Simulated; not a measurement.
Input and output of a self-consistent single point for the (001) slab of Ru (cut from a parent of space group no. 194; 4 atoms in the cell) (unnamed code).

Computed with PBE, PAW files (plane waves; the unnamed code).

The change in words: vacuum of 4 angstrom (first run: 14 Å). Reference geometry:
```xyz
4
Lattice="2.7019 0.0000 0.0000 -1.3509 2.3399 0.0000 0.0000 0.0000 20.4007" Properties=species:S:1:pos:R:3 pbc="T T T"
Ru     1.3509     0.7800     7.0000
Ru     0.0000     1.5599     9.1336
Ru     1.3509     0.7800    11.2672
Ru     0.0000     1.5599    13.4007
```

Reference input (self-consistent single point, DFT, PBE, plane waves, PAW files): basis.ecutwfc = 30.9 Ry; kpoints.mp_grid.grid = 13 13 1; hamiltonian.xc = pbe; hamiltonian.pseudopotentials = {kind: paw} (the program's default PAW files); scf.occupations.method = fermi_dirac; scf.occupations.width = 0.0073 Ry. This run's input differs from it in these lines:

Input for the unnamed code:
```diff
@@ -4,8 +4,8 @@
     - [-1.35093500, 2.33988800, 0.00000000]
-    - [0.00000000, 0.00000000, 20.40070100]
+    - [0.00000000, 0.00000000, 10.40072000]
   atoms:
-    - { symbol: Ru, position: [0.66666700, 0.33333300, 0.34312500] }
-    - { symbol: Ru, position: [0.33333300, 0.66666700, 0.44771000] }
-    - { symbol: Ru, position: [0.66666700, 0.33333300, 0.55229500] }
-    - { symbol: Ru, position: [0.33333300, 0.66666700, 0.65687500] }
+    - { symbol: Ru, position: [0.66666700, 0.33333300, 0.19229400] }
+    - { symbol: Ru, position: [0.33333300, 0.66666700, 0.39743500] }
+    - { symbol: Ru, position: [0.66666700, 0.33333300, 0.60257500] }
+    - { symbol: Ru, position: [0.33333300, 0.66666700, 0.80770600] }
 basis:
```

Output (repeated stretches shortened):

```
SCF iter   1: F=—  HF=-23515.716970 eV  |F-HF|=—  |Δ(HF+E_count)|=         —  Δρ=1.07e-1  dr2=1.03e1  ethr=3.10e-3  ⟨swp⟩=6.0  Hψ=3038  notcnv=0
all-band conjugate gradients solve this SCF's bands
preconditioner: auto → LDOS
SCF iter   2: F=—  HF=-23515.927835 eV  |F-HF|=—  |Δ(HF+E_count)|=   2.11e-1  Δρ=1.07e-1  dr2=1.09e1  ethr=3.10e-3  ⟨swp⟩=3.4  Hψ=2283  notcnv=0
   [... lines left out ...]
SCF iter   6: F=—  HF=-23513.172424 eV  |F-HF|=—  |Δ(HF+E_count)|=   2.23e-4  Δρ=4.14e-4  dr2=4.53e-5  ethr=1.02e-6  ⟨swp⟩=2.0  Hψ=1268  notcnv=0
SCF iter   7: F=—  HF=-23513.172502 eV  |F-HF|=—  |Δ(HF+E_count)|=   7.74e-5  Δρ=9.11e-5  dr2=7.80e-6  ethr=7.08e-8  ⟨swp⟩=2.0  Hψ=1178  notcnv=0
SCF iter   8: F=—  HF=-23513.172503 eV  |F-HF|=—  |Δ(HF+E_count)|=   1.50e-6  Δρ=2.45e-5  dr2=6.15e-7  ethr=1.22e-8  ⟨swp⟩=2.1  Hψ=1066  notcnv=0
SCF iter   9: F=-23513.172503 eV  HF=-23513.172503 eV  |F-HF|=6.93e-9  |Δ(HF+E_count)|=   2.17e-7  Δρ=4.23e-6  dr2=1.35e-8  ethr=1.56e-10  ⟨swp⟩=6.3  Hψ=3339  notcnv=0
SCF 1 converged in 9 iterations: F = -23513.172503 eV  dr2 = 1.35e-8
Free energy (F): -23513.172503 eV
Internal energy: -23513.030011 eV  (E = F + TS)
E sigma→0 (E₀):  -23513.101257 eV
Entropy (-TS):   -0.142492 eV (-35.623 meV/atom)
Fermi energy:    18.583139 eV
--- Forces (eV/Å), atoms counted from 1 ---
  atom   1  Ru     0.00000000     0.00000000     0.08277631
  atom   2  Ru    -0.00000000     0.00000000    -0.76655107
  atom   3  Ru     0.00000000    -0.00000000     0.76655107
  atom   4  Ru    -0.00000000    -0.00000000    -0.08277631
--- Stress (GPa, compression-positive) ---
       -2.113678      -0.000000       0.000000
       -0.000000      -2.113678       0.000000
        0.000000      -0.000000     -10.885068
  P = ⅓ Tr σ = -5.0375 GPa (-50.375 kbar)
  The stress holds the Pulay correction. Without it, at fixed plane waves, as pw.x and ABINIT print it: P = -5.2095 GPa
```

The run converged in 9 iterations. Against the reference run the free energy falls by 68.7 meV/atom and the largest force goes from 0.583 to 0.767 eV/Å.

The starting cell has typed, rounded lattice constants, without a prior relaxation at this level. The slab is cut from that crystal, and its faces are unrelaxed. Its lattice was rescaled by up to half a per cent. Spin polarisation is off.
